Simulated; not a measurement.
System: MnPd, space group P4/mmm.

It takes space group P4/mmm (No. 123, tetragonal). The conventional cell has a = 2.819 Å, b = 2.819 Å, c = 3.513 Å, α = 90.00°, β = 90.00°, γ = 90.00°. Nearest to Mn lie 8 Pd at 2.66 Å and 4 Mn at 2.82 Å. Pd has 8 Mn at 2.66 Å and 4 Pd at 2.82 Å nearest. Farther neighbours are not listed.

```xyz
4
Lattice="5.6389 0.0000 0.0000 2.8195 2.8195 0.0000 0.0000 0.0000 3.5133" Properties=species:S:1:pos:R:3 pbc="T T T"
Mn    0.0000    0.0000    0.0000
Mn    2.8195    0.0000    0.0000
Pd    1.4097    1.4097    1.7567
Pd    4.2292    1.4097    1.7567
```

Method: PBEsol; plane-wave spin-polarised DFT, collinear, PAW, exchange couplings from one run's states; PAW set soft_1. Run with cutoff 420 eV, 7×14×12 k-mesh, Fermi-Dirac occupations, smearing width 0.1 eV, search for lower states off, 7×14×12 mesh for the sums, bands up to c66, rigid moments, strain -0.02, strain kind isotropic, PAW set soft 1, starting moments 3.8 -3.8 0 0 μB. Functional: PBEsol. Couplings at rigid moments, which can miss size and sign. The cell is a database entry; whether it is the phase that this substance takes at low temperature was not checked, so the results belong to this structure alone. The program's own search for lower states was off in the run that this rests on.

In doubt: couplings from runs with rigid moments are approximate, which bears on exchange couplings and what follows from them.

**Question.** Give the J_ij at this level of theory.

The strongest coupling is negative, which favours opposed moments, and the two atoms that it joins are opposed in this run. The largest J_ij, -26.3 meV, joins Mn and Mn at 2.82 Å; values above a tenth of it reach out to 5.64 Å.

Table of the J_ij, nearest shells first. Convention: E = -sum over ordered pairs i != j of J_ij e_i.e_j, unit vectors, each pair twice; J > 0 favours parallel moments.

| from | to | distance (Å) | count | J_ij (meV) |
| --- | --- | --- | --- | --- |
| Mn1 | Mn | 2.82 | 4 | -26.3 |
| Mn1 | Mn | 3.51 | 2 | 11.5 |
| Mn1 | Mn | 3.99 | 4 | 3.43 |
| Mn1 | Mn | 4.50 | 8 | -3.07 |
| Mn1 | Mn | 5.31 | 8 | -3.06 |
| Mn1 | Mn | 5.64 | 4 | 3.19 |
| Mn1 | Mn | 6.30 | 8 | -0.0336 |
| Mn1 | Mn | 6.64 | 8 | 0.732 |
| Mn1 | Mn | 7.03 | 2 | 0.720 |
| Mn1 | Mn | 7.22 | 16 | -0.261 |
| Mn1 | Mn | 7.57 | 8 | 0.0914 |
| Mn1 | Mn | 7.97 | 4 | 0.249 |
| Mn1 | Mn | 8.08 | 8 | 0.0873 |
| Mn1 | Mn | 8.46 | 4 | 0.0533 |
| Mn1 | Mn | 8.71 | 8 | -0.0910 |
| Mn1 | Mn | 8.92 | 8 | 0.0913 |
| Mn1 | Mn | 9.01 | 8 | 0.200 |
| Mn1 | Mn | 9.16 | 8 | 0.0822 |
| Mn1 | Mn | 9.44 | 16 | -0.204 |
| Mn1 | Mn | 9.58 | 16 | 0.121 |
| Mn1 | Mn | 10.17 | 8 | 0.00407 |
| Mn1 | Mn | 10.54 | 2 | 0.0579 |
| Mn1 | Mn | 10.63 | 8 | 0.0915 |
| Mn1 | Mn | 10.76 | 16 | 0.00205 |
| Mn1 | Mn | 10.91 | 8 | 0.0459 |

Wall times in the study that this comes from, which may hold more runs than are used here (PBEsol, spin-polarised, MnPd, cutoff 420 eV), all on 4 threads of Arm Neoverse V1, shared host:

| run | atoms | k-mesh | runs | wall time |
| --- | --- | --- | --- | --- |
| SCF | 2 | 14×14×12 | 1 | 5.7 s |
| SCF | 4 | 13×13×13 | 1 | 7.4 s |
| SCF | 4 | 7×14×12 | 1 | 6.4 s |
| SCF | 4 | 13×11×11 | 1 | 11 s |
| SCF | 4 | 14×7×12 | 1 | 11 s |
| SCF, exchange couplings and bands, from a saved state | 4 | 7×14×12 | 2 | 57 s to 16 min each |
| SCF, exchange couplings and bands | 4 | 7×14×12 | 6 | 56 to 63 s each |

Each time is that of one step. Some steps read the files of earlier runs, which need not all be listed here.

[Logs and program files are shortened in this print: banners, set-up blocks, solver, clock and traceback lines can be left out without a mark of their own.]

[Logs are printed without paths, hosts, clocks, repeated set-up lines and the standing remarks that a program may print on its own settings, such as how far it seeks lower states.]

[Hosts, paths, dates, database ids (printed as entryN), source tags and the programs' standing remarks are cut or masked in the printed files.]

[Where a cell is said to come from a database of computed structures, the database is the Materials Project.]
